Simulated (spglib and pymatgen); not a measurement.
Cr$_{3}$NiP$_{4}$: a form to analyse

Space group Pm (No. 6); a = 5.3177 Å, b = 3.0924 Å, c = 5.9901 Å, α = 90.00°, β = 90.15°, γ = 90.00°

| atom | site | symmetry | x | y | z |
|---|---|---|---|---|---|
| Cr | 1a | m | 0.0081 | 0.0000 | 0.1953 |
| Cr | 1b | m | 0.4942 | 0.5000 | 0.7103 |
| Cr | 1b | m | 0.9951 | 0.5000 | 0.7972 |
| Ni | 1a | m | 0.5059 | 0.0000 | 0.3029 |
| P | 1a | m | 0.6981 | 0.0000 | 0.9333 |
| P | 1a | m | 0.1870 | 0.0000 | 0.5599 |
| P | 1b | m | 0.3045 | 0.5000 | 0.0705 |
| P | 1b | m | 0.8070 | 0.5000 | 0.4307 |

List the strongest reflections for Cu Kα radiation (λ = 1.54184 Å).

Simulated powder pattern, Cu Kα, λ = 1.54184 Å (kinematic, ideal powder, no thermal factors, no anomalous dispersion; the 30 strongest lines at most, above 1 %, up to 2θ = 90°):

```csv
2θ (°),d (Å),I/Imax (%),hkl
29.83,2.995,24,(002)
32.59,2.748,100,(011)
33.71,2.659,29,(200)
34.33,2.612,18,(-1 0 2)
34.40,2.607,9.3,(102)
36.80,2.442,21,(-1 1 1)
36.84,2.440,33,(111)
44.96,2.016,13,(210)
45.45,1.996,34,(-1 1 2)
45.51,1.993,36,(112)
45.56,1.991,40,(-2 0 2)
45.69,1.986,40,(202)
47.56,1.912,77,(-2 1 1)
47.62,1.910,72,(211)
48.67,1.871,20,(-1 0 3)
48.76,1.868,20,(103)
53.90,1.701,10,(-3 0 1)
53.99,1.699,11,(301)
54.72,1.677,47,(013)
59.81,1.546,33,(020)
70.89,1.329,9.0,(400)
72.28,1.307,8.5,(-1 1 4)
72.37,1.306,7.4,(114)
78.29,1.221,14,(-2 2 2)
78.38,1.220,14,(222)
80.17,1.197,8.6,(-4 1 1)
80.26,1.196,9.0,(411)
80.61,1.192,7.6,(-1 2 3)
80.67,1.191,8.0,(123)
82.60,1.168,6.0,(105)
```

Structure: Materials Project mp-1226323, relaxed with DFT. Analysis: spglib and pymatgen, 0.01 Å.
